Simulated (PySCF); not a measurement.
Gas-phase reaction: Ga(OH)₃ + NH₃ = GaH₃.NH₃ + 3 O

Method: PySCF energies plus ideal-gas RRHO corrections (1 bar). † marks an energy on the PBE0/def2-TZVP geometry and frequencies; other levels use their own. MP2 freezes the core. 6-31G* has spherical d functions here. Open shells (unrestricted): O (multiplicity 3, electronic degeneracy 9); the rest are closed-shell singlets. Spin-orbit splitting is ignored; it lowers the true energy and changes the entropy of O. Ga: all electrons, no relativistic terms. Adducts (GaH₃.NH₃) have no counterpoise correction, and HF, PBE, BLYP, B3LYP and PBE0 lack dispersion. Ga(OH)₃, GaH₃.NH₃: computed as isolated molecules; such fragments, hydroxides, amides, oligomers or adducts are transient or little studied in the gas. MP2 isn't extrapolated to the basis-set limit; its ΔH°(298 K) is 1471.8 kJ in def2-SVP and 1602.5 kJ in def2-TZVPP. The harmonic model lacks anharmonicity and excited electronic states, which grow with temperature; levels with a mode under 35 cm⁻¹ are left out. Soft modes under 120 cm⁻¹ make the harmonic entropy rough for GaH₃.NH₃.

ΔH° and ΔS° at 298 K: HF/6-31G* 756 kJ, 265 J/K; MP2/def2-SVP† 1472 kJ, 260 J/K; MP2/def2-TZVPP† 1603 kJ, 260 J/K; PBE/def2-TZVP† 1584 kJ, 260 J/K; PBE0/def2-TZVP 1482 kJ, 260 J/K; ωB97M-V/def2-TZVP† 1506 kJ, 260 J/K.

**Question.** With the heat capacities included, give log10 K (1 bar) at 500, 600, 800, 1000, 1600 K from HF/6-31G*, MP2/def2-SVP†, MP2/def2-TZVPP†, PBE/def2-TZVP†, PBE0/def2-TZVP, ωB97M-V/def2-TZVP†.

**Answer.** 
| T (K) | HF/6-31G* | MP2/def2-SVP† | MP2/def2-TZVPP† | PBE/def2-TZVP† | PBE0/def2-TZVP | ωB97M-V/def2-TZVP† |
|---|---|---|---|---|---|---|
| 500 | -65.1 | -140.1 | -153.8 | -151.8 | -141.2 | -143.7 |
| 600 | -51.9 | -114.4 | -125.8 | -124.2 | -115.3 | -117.4 |
| 800 | -35.3 | -82.3 | -90.8 | -89.6 | -83.0 | -84.5 |
| 1000 | -25.3 | -63.0 | -69.8 | -68.8 | -63.5 | -64.8 |
| 1600 | -10.3 | -33.9 | -38.2 | -37.5 | -34.2 | -35.0 |
